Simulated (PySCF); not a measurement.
Gas-phase reaction: 2 TaCl₄NH₂ + 2 N + Cl₂ ⇌ 2 TaCl₅ + 4 NH

Method: PySCF energies plus ideal-gas RRHO corrections (1 bar). † marks an energy on the PBE0/def2-TZVP geometry and frequencies; other levels use their own. MP2 freezes the core. Open shells (unrestricted): N (multiplicity 4), NH (multiplicity 3); the rest are closed-shell singlets. Ta: scalar-relativistic def2 core potential, no spin-orbit coupling. TaCl₄NH₂: computed as isolated molecules; such fragments, hydroxides, amides, oligomers or adducts are transient or little studied in the gas. MP2 isn't extrapolated to the basis-set limit; its ΔH°(298 K) is 371.8 kJ in def2-SVP and 397.4 kJ in def2-TZVPP. The harmonic model lacks anharmonicity and excited electronic states, which grow with temperature; levels with a mode under 35 cm⁻¹ are left out. Soft modes under 120 cm⁻¹ make the harmonic entropy rough for TaCl₄NH₂, TaCl₅.

| level | ΔE electronic, kJ | ΔH°(298 K), kJ | ΔS°(298 K), J/K | ΔG°(1000 K), kJ |
|---|---|---|---|---|
| MP2/def2-TZVPP† | 440 | 397 | 185 | 212 |
| PBE/def2-SVP | 366 | 326 | 180 | 146 |
| PBE/def2-TZVP† | 367 | 325 | 185 | 139 |
| LDA/def2-TZVP† | 517 | 475 | 185 | 289 |
| ωB97M-V/def2-TZVP† | 399 | 356 | 185 | 171 |
ΔH° is lowest at PBE/def2-TZVP† and highest at LDA/def2-TZVP†. No reference value is set beside these.
